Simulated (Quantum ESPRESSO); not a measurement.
```xyz
10
Lattice="0.0000 5.7455 5.7455 5.7455 0.0000 5.7455 5.7455 5.7455 0.0000" Properties=species:S:1:pos:R:3 pbc="T T T"
Cs     8.6182     8.6182     8.6182
Cs     2.8727     2.8727     2.8727
Na     5.7455     5.7455     5.7455
Tl     0.0000     0.0000     0.0000
Br     2.7928     5.7455     5.7455
Br     8.6982     5.7455     5.7455
Br     5.7455     2.7928     5.7455
Br     5.7455     8.6982     5.7455
Br     5.7455     5.7455     2.7928
Br     5.7455     5.7455     8.6982
```
The geometry is a computed Materials Project entry, not a measured one. It is Cs2NaTlBr6 in Fm-3m; whether this form has been observed was not checked. Stability against distortions was not tested.

A lattice sum over point charges, one formal value an element (Cs +1, Na +1, Tl +3, Br -1), with no Sternheimer factor, costs far less than a self-consistent run. Taken along the main axis of each site's self-consistent tensor, it gives:

```json
[
 {"site": "Br (atoms 5, 6, 7, 8, 9, 10)", "V along that axis, point charges (a.u.)": "0.036"}
]
```

### Question
How do the values of PBE PAW (JTH datasets; density from pw.x of a modified build of Quantum ESPRESSO, gradients reconstructed from it by a script) compare?

### Answer
| site | Vzz, PAW (a.u.) | PAW over point charges |
|---|---|---|
| Br | 3.175 | 89 |
  Cores are frozen. Against all-electron runs on small test molecules, this scheme's |Vzz| missed by −5 % on Br.
